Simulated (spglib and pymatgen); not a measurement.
EuAl3Cu2 in P6/mmm

Space group P6/mmm (No. 191); a = b = 5.4197 Å, c = 4.0701 Å, α = β = 90.00°, γ = 120.00°

```json
[
 {"atom": "Eu", "site": "1a", "symmetry": "6/mmm", "x": "0.0000", "y": "0.0000", "z": "0.0000"},
 {"atom": "Al", "site": "3g", "symmetry": "mmm", "x": "0.5000", "y": "0.5000", "z": "0.5000"},
 {"atom": "Cu", "site": "2c", "symmetry": "-6m2", "x": "0.3333", "y": "0.6667", "z": "0.0000"}
]
```

The cell is strained by -2 % along [100]; perpendicular directions and fractional coordinates are kept.

Q: Give the symmetry of the changed crystal and its independent sites.

A: Orthorhombic, point group mmm (order 8, from 24), Pearson symbol oS12. (No energy is implied.) Sites in one of the equivalent settings:

Space group Cmmm (No. 65); a = 5.3113 Å, b = 9.3872 Å, c = 4.0701 Å, α = β = γ = 90.00°

| atom | site | symmetry | x | y | z |
|---|---|---|---|---|---|
| Eu | 2a | mmm | 0.0000 | 0.0000 | 0.0000 |
| Al | 2c | mmm | 0.0000 | 0.5000 | 0.5000 |
| Al | 4f | ..2/m | 0.2500 | 0.2500 | 0.5000 |
| Cu | 4i | m2m | 0.0000 | 0.3333 | 0.0000 |

Structure: Materials Project mp-1025136, relaxed with DFT. Worked out with spglib and pymatgen to 0.01 Å.
